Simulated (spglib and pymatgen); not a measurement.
## Tl5Se2Cl in P4/ncc

Space group P4/ncc, origin choice 1 (No. 130); a = 8.6840 Å, b = 8.6840 Å, c = 12.9898 Å, α = 90.00°, β = 90.00°, γ = 90.00°

```tsv
atom	site	symmetry	x	y	z
Tl	16g	1	0.3705	0.3350	0.1046
Tl	4c	4..	0.0000	0.5000	0.2049
Se	8f	..2	0.1602	0.1602	0.2500
Cl	4c	4..	0.5000	0.0000	0.0456
```

Q: Generate every atomic position in the conventional cell.

A: 32 atoms, in fractional coordinates:

```csv
atom,x,y,z
Tl,0.1295,0.1650,0.8954
Tl,0.1295,0.8350,0.3954
Tl,0.1650,0.1295,0.6046
Tl,0.1650,0.8705,0.1046
Tl,0.3350,0.3705,0.3954
Tl,0.3350,0.6295,0.8954
Tl,0.3705,0.3350,0.1046
Tl,0.3705,0.6650,0.6046
Tl,0.6295,0.3350,0.6046
Tl,0.6295,0.6650,0.1046
Tl,0.6650,0.3705,0.8954
Tl,0.6650,0.6295,0.3954
Tl,0.8350,0.1295,0.1046
Tl,0.8350,0.8705,0.6046
Tl,0.8705,0.1650,0.3954
Tl,0.8705,0.8350,0.8954
Tl,0.0000,0.5000,0.2049
Tl,0.0000,0.5000,0.7049
Tl,0.5000,0.0000,0.2951
Tl,0.5000,0.0000,0.7951
Se,0.1602,0.1602,0.2500
Se,0.1602,0.8398,0.7500
Se,0.3398,0.3398,0.7500
Se,0.3398,0.6602,0.2500
Se,0.6602,0.3398,0.2500
Se,0.6602,0.6602,0.7500
Se,0.8398,0.1602,0.7500
Se,0.8398,0.8398,0.2500
Cl,0.0000,0.5000,0.4544
Cl,0.0000,0.5000,0.9544
Cl,0.5000,0.0000,0.0456
Cl,0.5000,0.0000,0.5456
```

The structure is the DFT-relaxed one (GGA, GGA+U or r2SCAN) of Materials Project entry mp-28920. (spglib and pymatgen; tolerance 0.01 Å.)
